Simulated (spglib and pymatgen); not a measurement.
Total pair distribution g(r) of the ideal crystal, all pairs weighted alike, broadened by a Gaussian of σ = 0.08 Å:

(r (Å), g(r)): (2.3, 0.00); (2.4, 0.12); (2.5, 0.90); (2.6, 1.40); (2.7, 0.46); (2.8, 0.04); (2.9, 0.36); (3.0, 2.83); (3.1, 5.79); (3.2, 3.99); (3.3, 0.93); (3.4, 0.06); (3.5, 0.00); (3.6, 0.13); (3.7, 1.11); (3.8, 1.99); (3.9, 0.78); (4.0, 0.32); (4.1, 1.18); (4.2, 1.72); (4.3, 1.04); (4.4, 0.20); (4.5, 0.01); (4.6, 0.00); (4.7, 0.00); (4.8, 0.14); (4.9, 1.02); (5.0, 1.67); (5.1, 1.80); (5.2, 2.98); (5.3, 2.09); (5.4, 0.51); (5.5, 0.06); (5.6, 0.25); (5.7, 0.62); (5.8, 0.84); (5.9, 2.05); (6.0, 1.56)

### Question
To which candidate does the pair distribution belong?
A. GdGa2, P6/mmm (No. 191), a = b = 4.1980 Å, c = 4.1805 Å, α = β = 90.00°, γ = 120.00°
B. Gd2O3, P-3m1 (No. 164), a = b = 3.7285 Å, c = 5.8941 Å, α = β = 90.00°, γ = 120.00°
C. GdGa, Cmcm (No. 63), a = 4.2544 Å, b = 11.0762 Å, c = 4.1430 Å, α = β = γ = 90.00°
D. GdTl, Pm-3m (No. 221), a = b = c = 3.8136 Å, α = β = γ = 90.00°

### Answer
C, GdGa, Cmcm (No. 63), a = 4.2544 Å, b = 11.0762 Å, c = 4.1430 Å, α = β = γ = 90.00°

Other candidates: Gd2O3, DFT-relaxed, Materials Project mp-20470; GdGa2, DFT-relaxed, Materials Project mp-19773; GdTl, DFT-relaxed, Materials Project mp-19966.

Structure: Materials Project mp-20353, relaxed with DFT. Analysis: spglib and pymatgen, 0.01 Å.
